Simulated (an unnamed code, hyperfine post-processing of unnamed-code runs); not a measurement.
# A contact shift by hand: 1H in NaNiH4SO6F

A spin-polarised calculation (DFT, PBEsol+U, plane-wave PAW, default files (PAW set soft_2), collinear spin, scalar-relativistic; the unnamed code) with all Ni moments parallel (S = 1 each) puts a spin density ρ↑ − ρ↓ of -0.002365 e/Å³, counted along the moments, at one H nucleus (1 Ni through links of 111° (1)). Take g = 2, spin-only moments and Θ = 0 K (a pure Curie law); γ/2π of 1H is 42.5775 MHz/T.

**Task.** Find the contact field, the hyperfine constant and the contact shift at 320 K and 360 K, supposing that the crystal is a paramagnet with these local moments at both.

1. A spin density ρ_s carries a moment density μB ρ_s, and the contact field is B_c = (2μ₀/3) μB ρ_s. For 1 e/Å³ that is 7.769 T, so B_c = -0.01837 T.

2. With H = A S·I summed over the ions, A = γB_c/(2πS) = 42.5775 × −0.01837 / 1 = -0.782 MHz.

3. In a field B0 the paramagnet reaches only a fraction of saturation, M/M_sat = g μB (S + 1) B0 / [3 k_B (T − Θ)]. At 320 K this is 2.7988e-03 per tesla, or 1.97 % at 7.05 T.

4. The shift is that fraction of B_c over B0, so B0 drops out: δ = -0.01837 × 2.7988e-03 × 10⁶ = -51 ppm at 320 K.

5. At 360 K it scales by (320 − Θ)/(360 − Θ) = 0.889, to -46 ppm.

6. The sign says that the spin at the nucleus is opposite to the Ni moments, as where spin polarisation outweighs delocalisation. Over this level and the 2 others of the session's ladder with the same moment and an open gap (any hybrids aside), the field runs from -0.0252 to -0.0166 T. Spin flips in this cell gave a rough Θ of -83 K, not relied on, which would scale the first shift by 0.79. Orbital and pseudocontact parts are not included.

Wall times in the study that this comes from, which may hold more runs than are used here (unnamed code, NaNiH4SO6F, 28 atoms), all on 4 threads of Intel Xeon Platinum 8488C (Sapphire Rapids), shared host:

| run | level | k-mesh | cutoff | runs | wall time |
| --- | --- | --- | --- | --- | --- |
| relaxation of atoms and fields at the nuclei | PBEsol+U, spin-polarised | 4×3×3 | 420 eV | 1 | 75 s |
| SCF and fields at the nuclei | PBEsol+U, spin-polarised | 4×3×4 | 420 eV | 3 | 30 to 41 s each |
| SCF and fields at the nuclei | r2SCAN+U, spin-polarised | 4×3×4 | 500 eV | 1 | 57 s |
| SCF and fields at the nuclei (altered settings) | PBEsol+U, spin-polarised | 3×2×3 | 420 eV | 1 | 17 s |

[Hosts, paths, dates, database ids (printed as entryN), source tags and the programs' standing remarks are cut or masked in the printed files.]
